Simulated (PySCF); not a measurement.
Gas-phase reaction: GaH₃.NH₃ + C₃H₆ (cyclic) = Ga(CH₃)₃.NH₃

Energies from PySCF, thermal terms from the rigid-rotor harmonic-oscillator model, ideal gas at 1 bar. † marks an energy on the PBE0/def2-TZVP geometry and frequencies. MP2 and CCSD(T) freeze the core. All species are closed-shell singlets. Ga: all electrons, no relativistic terms. Adducts (GaH₃.NH₃, Ga(CH₃)₃.NH₃) have no counterpoise correction, and HF, PBE, BLYP, B3LYP and PBE0 lack dispersion. GaH₃.NH₃: computed as isolated molecules; such fragments, hydroxides, amides, oligomers or adducts are transient or little studied in the gas. MP2 isn't extrapolated to the basis-set limit; its ΔH°(298 K) is -170.8 kJ in def2-SVP and -205.4 kJ in def2-TZVPP. CCSD(T) isn't extrapolated to the basis-set limit. The harmonic model lacks anharmonicity and excited electronic states, which grow with temperature; levels with a mode under 35 cm⁻¹ are left out. Soft modes under 120 cm⁻¹ make the harmonic entropy rough for GaH₃.NH₃, Ga(CH₃)₃.NH₃.

| level | ΔE electronic, kJ | ΔH°(298 K), kJ | ΔS°(298 K), J/K | ΔG°(600 K), kJ |
|---|---|---|---|---|
| CCSD(T)/def2-SVP† | -180 | -163 | -96 | -108 |
| HF/def2-TZVP† | -166 | -149 | -96 | -95 |
| M06-2X/def2-TZVP† | -208 | -191 | -96 | -137 |
| MP2/def2-SVP† | -188 | -171 | -96 | -116 |
| MP2/def2-TZVPP† | -223 | -205 | -96 | -151 |
| r2SCAN/def2-TZVP† | -199 | -182 | -96 | -127 |
ΔH° is lowest at MP2/def2-TZVPP† and highest at HF/def2-TZVP†. No reference value is set beside these.
